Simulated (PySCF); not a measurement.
C3H6O2Si, SMILES C[C@H]1O[SiH2]C1=O. Coordinates come from a PBE0-D3(BJ)/def2-SVP optimisation. The structure was generated by enumeration; whether it is a known compound was not checked.

All values below come from PBE0-D3(BJ)/def2-SVP (PySCF).

Harmonic wavenumbers (cm⁻¹): 89, 204, 218, 322, 379, 398, 542, 618, 648, 696, 775, 836, 891, 948, 975, 1024, 1119, 1142, 1266, 1337, 1380, 1451, 1465, 1922, 2235, 2244, 3039, 3062, 3165, 3174. Rotational constants (GHz): 3.899, 2.999, 1.875; symmetry number 1.

Task: Work out the zero-point energy and the ideal-gas rigid-rotor harmonic-oscillator thermochemistry at 298.15 K and 1 atm.

Result: ZPE = ½ Σ hcν = ½ × 37562 cm⁻¹ = 53.70 kcal/mol. H − E(el) = 58.51 kcal/mol. Entropy in cal/(mol K): translation 39.78, rotation 27.09, vibration 13.82, total 80.68. G − E(el) = 34.45 kcal/mol. Cp = 26.21 cal/(mol K). Modes under 150 cm⁻¹ make the vibrational entropy uncertain.
